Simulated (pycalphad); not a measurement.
Computed with pycalphad from the COST 507 light-alloy database (1999), at 1 atm. These are 1990s assessments: newer ones move some temperatures and phases. Phase fractions are per mole of atoms. Kinetics are ignored, which matters at the lower temperatures.

Question: Give the equilibrium state of Ti-21.56Ta (wt.%) at 1752 °C.

Answer: LIQUID, fraction 0.996, with 21.5 Ta wt.%; BCC_A2, fraction 0.004, with 31.5 Ta wt.%.

Question: Give the equilibrium state of Ti-21.56Ta (wt.%) at 477 °C.

Answer: 
```
T = 750.00 K, P = 101325 Pa, N = 1 mol of atoms
G = -30278 J/mol, H = 13331 J/mol, S = 58.14 J/(mol K)  (SER reference)
chemical potentials (J/mol): Ti -29670, Ta -38640
phase             fraction      x(Ti)      x(Ta)
HCP_A3              0.9402     0.9759     0.0241
BCC_A2              0.0598     0.2448     0.7552
```

BCC_A2 is bcc; HCP_A3 is hcp.
